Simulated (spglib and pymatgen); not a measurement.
## Li2Pt in P6/mmm

Space group P6/mmm (No. 191); a = b = 4.172 Å, c = 2.643 Å, α = β = 90.00°, γ = 120.00°

| atom | site | symmetry | x | y | z |
|---|---|---|---|---|---|
| Li | 2d | -6m2 | 0.3333 | 0.6667 | 0.5000 |
| Pt | 1a | 6/mmm | 0.0000 | 0.0000 | 0.0000 |

In a 2×2×2 supercell of the conventional cell, repeated periodically, the Pt atom at (0.0000, 0.0000, 0.0000) of the first cell is removed; no atom relaxes.

### Question
Give the symmetry of the changed crystal and its independent sites.

### Answer
Hexagonal, point group 6/mmm (order 24, from 24), Pearson symbol hP23. Geometry alone; nothing is said of energy. Sites in one of the equivalent settings:

Space group P6/mmm (No. 191); a = b = 8.344 Å, c = 5.285 Å, α = β = 90.00°, γ = 120.00°

```csv
atom,site,symmetry,x,y,z
Li,12o,.m.,0.1667,0.3333,0.2500
Li,4h,3m.,0.3333,0.6667,0.2500
Pt,1b,6/mmm,0.0000,0.0000,0.5000
Pt,3f,mmm,0.0000,0.5000,0.0000
Pt,3g,mmm,0.5000,0.5000,0.5000
```

The structure is the DFT-relaxed one (GGA, GGA+U or r2SCAN) of Materials Project entry mp-2170. Worked out with spglib and pymatgen to 0.01 Å.
